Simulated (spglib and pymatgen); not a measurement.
```cif
data_Mn2Nd2O8Sr2
_chemical_formula_sum 'Sr2 Nd2 Mn2 O8'
_space_group_name_H-M_alt 'I4mm'
_space_group_IT_number 107
_space_group_name_Hall 'I 4 -2'
_cell_length_a 3.85695
_cell_length_b 3.85695
_cell_length_c 12.80103
_cell_angle_alpha 90.000
_cell_angle_beta 90.000
_cell_angle_gamma 90.000
loop_
_atom_site_label
_atom_site_type_symbol
_atom_site_symmetry_multiplicity
_atom_site_Wyckoff_symbol
_atom_site_fract_x
_atom_site_fract_y
_atom_site_fract_z
_atom_site_occupancy
Sr1 Sr 2 a 0.00000 0.00000 0.64530 1
Nd1 Nd 2 a 0.00000 0.00000 0.35857 1
Mn1 Mn 2 a 0.00000 0.00000 0.00272 1
O1 O 2 a 0.00000 0.00000 0.83268 1
O2 O 2 a 0.00000 0.00000 0.17726 1
O3 O 4 b 0.00000 0.50000 0.49174 1
```

Task: Decompose the zone-centre vibrations into irreducible representations and say which are IR or Raman active.

Result: Point group 4mm, 7 atoms in the primitive cell, 21 modes. Γ = 6A1 + B1 + 7E. Acoustic: A1 + E. IR active: 5A1 + 6E. Raman active: 5A1 + B1 + 6E. Silent: none. (Labels as in phonopy's character tables, standard setting.)

Structure: Materials Project mp-1217982, relaxed with DFT. Worked out with spglib and pymatgen to 0.01 Å.
